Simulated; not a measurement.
Band structure of MnAs (P6_3/mmc, 4 atoms in the cell).

```
CELL_PARAMETERS angstrom
      1.86000    -3.22161     0.00000
      1.86000     3.22161     0.00000
      0.00000     0.00000     5.70000
ATOMIC_POSITIONS crystal
  Mn 0.00000 0.00000 0.50000
  Mn 0.00000 0.00000 0.00000
  As 0.33333 0.66667 0.25000
  As 0.66667 0.33333 0.75000
```
Moments meant for the start (each program seeds them in its own way; μB, in the order of the atoms Mn Mn As As): 3.5 3.5 0.0 0.0.

Level of theory: PBE (plane waves, PAW).

Settings: kpoints.mp_grid.grid = 5 5 3; hamiltonian.xc = pbe; hamiltonian.pseudopotentials = {kind: paw} (the program's default PAW files); magnetization.spin_polarized = true; scf.occupations.method = gaussian; scf.occupations.width = 0.05 eV; kpoints.band_path.npoints = 8.

The starting cell has typed, rounded lattice constants, without a prior relaxation at this level. The magnetic order is the one reached from the typed start; others were not searched systematically.

Levels in eV from the Fermi level, bands 30 to 37 of the first spin channel:
```
point     30     31     32     33     34    35    36    37
-----  -----  -----  -----  -----  -----  ----  ----  ----
Γ      -1.88  -0.54   0.57   0.57   1.52  2.83  2.83  3.81
M      -2.14  -2.06  -1.93  -1.68  -0.61  1.03  3.12  4.72
K      -2.08  -2.08  -1.71  -0.47  -0.47  0.24  0.24  2.87
A      -2.58  -1.06  -1.06   2.02   2.02  2.02  2.02  5.46
L      -2.30  -1.97  -1.97   0.46   0.46  1.28  1.28  4.06
H      -2.18  -1.57  -1.57  -1.52  -1.52  2.71  2.71  5.55
```

Bands cross the Fermi level along this path, so the cell is metallic at this level.

The net moment of the cell came out as 6.60 μB.

Keys are those of the program.
